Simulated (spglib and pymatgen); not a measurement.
# Cs2KNdBr6: one structure

Cs2KNdBr6: cubic, a = 12.1307 Å, b = 12.1307 Å, c = 12.1307 Å, α = 90.00°, β = 90.00°, γ = 90.00°.

**Question.** Give the spacings of the planes (310) and (001) and the angle between them.

**Answer.** d(310) = 3.836 Å, d(001) = 12.131 Å, angle between normals 90.0°; both lie in the zone [1 -3 0].

**Question.** Give the spacings of the planes (203) and (131) and the angle between them.

**Answer.** d(203) = 3.364 Å, d(131) = 3.658 Å, angle between normals 65.3°; both lie in the zone [-9 1 6].

**Question.** Give the spacings of the planes (-1 2 1) and (-1 2 2) and the angle between them.

**Answer.** d(-1 2 1) = 4.952 Å, d(-1 2 2) = 4.044 Å, angle between normals 17.7°; both lie in the zone [210].

The structure is the DFT-relaxed one (GGA, GGA+U or r2SCAN) of Materials Project entry mp-1112758. By spglib and pymatgen, symprec 0.01 Å.
